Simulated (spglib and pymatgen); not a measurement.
Simulated powder pattern, Fe Kα, λ = 1.93735 Å (kinematic, ideal powder, no thermal factors, no anomalous dispersion; the 14 strongest lines at most, above 1 %, up to 2θ = 90°):

| 2θ (°) | I/Imax (%) |
|---|---|
| 23.70 | 4.3 |
| 29.13 | 19 |
| 33.76 | 31 |
| 37.89 | 100 |
| 41.66 | 68 |
| 48.49 | 32 |
| 57.57 | 100 |
| 60.39 | 13 |
| 63.13 | 17 |
| 65.81 | 39 |
| 76.04 | 2.6 |
| 80.98 | 19 |
| 83.41 | 23 |
| 85.84 | 9.2 |

Task: Pick the candidate that matches the pattern.
A. BiTePt, P2₁3 (No. 198), a = b = c = 6.7216 Å, α = β = γ = 90.00°
B. K2Te2Pt, Immm (No. 71), a = 3.9882 Å, b = 7.9309 Å, c = 10.3256 Å, α = β = γ = 90.00°
C. Sb2Te4Pb, R-3m, hexagonal axes (No. 166), a = b = 4.3863 Å, c = 43.1880 Å, α = β = 90.00°, γ = 120.00°
D. TePtPb, P2₁3 (No. 198), a = b = c = 6.6720 Å, α = β = γ = 90.00°

Result: D, TePtPb, P2₁3 (No. 198), a = b = c = 6.6720 Å, α = β = γ = 90.00°

Other candidates: BiTePt, DFT-relaxed, Materials Project mp-29638; Sb2Te4Pb, DFT-relaxed, Materials Project mp-31507; K2Te2Pt, DFT-relaxed, Materials Project mp-8623.

Structure: Materials Project mp-1217437, relaxed with DFT. (spglib and pymatgen; tolerance 0.01 Å.)
